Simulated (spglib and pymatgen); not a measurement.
```cif
data_Cr4F24K8Na4
_chemical_formula_sum 'K8 Na4 Cr4 F24'
_space_group_name_H-M_alt 'Fm-3m'
_space_group_IT_number 225
_space_group_name_Hall '-F 4 2 3'
_cell_length_a 8.43116
_cell_length_b 8.43116
_cell_length_c 8.43116
_cell_angle_alpha 90.000
_cell_angle_beta 90.000
_cell_angle_gamma 90.000
loop_
_atom_site_label
_atom_site_type_symbol
_atom_site_symmetry_multiplicity
_atom_site_Wyckoff_symbol
_atom_site_fract_x
_atom_site_fract_y
_atom_site_fract_z
_atom_site_occupancy
K1 K 8 c 0.25000 0.25000 0.25000 1
Na1 Na 4 b 0.50000 0.50000 0.50000 1
Cr1 Cr 4 a 0.00000 0.00000 0.00000 1
F1 F 24 e 0.00000 0.00000 0.23122 1
```

Task: Treat the ions as point charges K +1, Na +1, Cr +3, F -1: what are the Madelung potentials and the lattice sum per formula unit?

Result: Ewald energy -95.54 eV per K2NaCrF6 (-9218 kJ/mol). Potentials: K (8c) -9.17 V, Na (4b) -13.01 V, Cr (4a) -29.76 V, F (24e) 11.74 V (zero of potential: the cell average). This is the point-charge term alone, without repulsion, polarisation or covalency.

Coordinates from mp-554252 of the Materials Project (computed, not measured). Analysis: spglib and pymatgen, 0.01 Å.
